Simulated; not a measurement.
**Habitual settings against a tight run: As₂S₃ (P2_1/c, 20 atoms in the cell)**

Self-consistent single point.

```
As2S3
1.0
    4.50220     0.00000     0.00000
    0.00000    10.11048     0.00000
   -4.39988     0.00000    11.46674
As S
8 12
Cartesian
 -0.64338   1.81948   5.92704
  0.74570   8.29100   5.53970
 -1.45424   6.87472  11.27307
  1.55656   3.23576   0.19367
 -2.86757   3.10705   8.41246
  2.96989   7.00343   3.05428
  0.76995   8.16229   8.78765
 -0.66763   1.94819   2.67909
  0.38281   2.14120  10.08443
 -0.28049   7.96928   1.38232
 -2.48043   7.19644   7.11569
  2.58275   2.91404   4.35106
 -2.17108   1.12671   7.49982
  2.27339   8.98377   3.96692
  0.07346   6.18195   9.70029
  0.02886   3.92853   1.76645
  2.27228   1.30435   1.14759
 -2.16996   8.80612  10.31915
  0.02998   6.35959   4.58578
  0.07234   3.75089   6.88096
```

Level of theory: PBEsol, default PAW files made with PBE (plane waves).

Base settings: basis.ecutwfc = 420 eV; kpoints.mp_grid.grid = 5 3 2; hamiltonian.xc = pbesol; hamiltonian.pseudopotentials = {kind: paw} (the program's default PAW files); scf.occupations.method = fixed.

Tight run (finer mesh or higher cutoff; not a proven limit): basis.ecutwfc: 420 eV → 590 eV; kpoints.mp_grid.grid: 5 3 2 → 7 5 3; scf.convergence.dr2_threshold: default (1e-07 eV) → 1e-09 eV. It gave top of the valence band (on the code's own zero) 4.19 eV; gap on the k-point mesh 1.93 eV; pressure -1.56 GPa; largest force (vector length) 0.116 eV/Å.

Quick runs, as changes from the base:
- A: the base itself
- B: basis.ecutwfc: 420 eV → 210 eV; kpoints.mp_grid.grid: 5 3 2 → 2 2 2; scf.occupations.method: fixed → gaussian; scf.occupations.width: default → 0.272 eV
- C: basis.ecutwfc: 420 eV → 335 eV; kpoints.mp_grid.grid: 5 3 2 → 2 2 2; hamiltonian.xc: pbesol → lda; scf.convergence.dr2_threshold: default (1e-07 eV) → 0.001 eV [LDA (PW92)]
- D: basis.ecutwfc: 420 eV → 250 eV; kpoints.mp_grid.grid: 5 3 2 → 3 3 3; scf.occupations.method: fixed → gaussian; scf.occupations.width: default → 0.136 eV

A dash: no comparable value (another energy zero, no clean gap, a pressure under a loose threshold, a run under 30 s, or a hybrid, whose work the count leaves out).

Gaps are read on each run's own mesh, which may miss the band edges.

† marks runs with another functional, U, potentials or spin treatment: their distance from the tight run is not a convergence error alone.

The count of work is k-points × plane waves × bands × iterations; it is no time. 

Pressures in the table are the program's without its Pulay estimate, at a fixed set of plane waves; the tight run's value above holds the estimate.

The starting cell comes from a database of computed structures (which also holds hypothetical and non-ambient phases and stackings), without a prior relaxation at this level. Its lattice was rescaled by a random factor within 2.5 % of one.

```tsv
run	energy less tight (meV/atom)	pressure less tight (GPa)	largest miss in a force vector (eV/Å)	gap on the mesh less tight (eV)	count of work / tight
A	0.6	-0.01	0.002	-0.002	0.18
B	1466.5	-44.14	0.164	0.015	0.046
C†	–	-1.97	0.154	-0.053	0.062
D	317.6	-13.38	0.017	0.021	0.067
```

Among the runs at the tight run's level, the energy misses run from 0.6 to 1466.5 meV/atom.

Keys are those of the program.
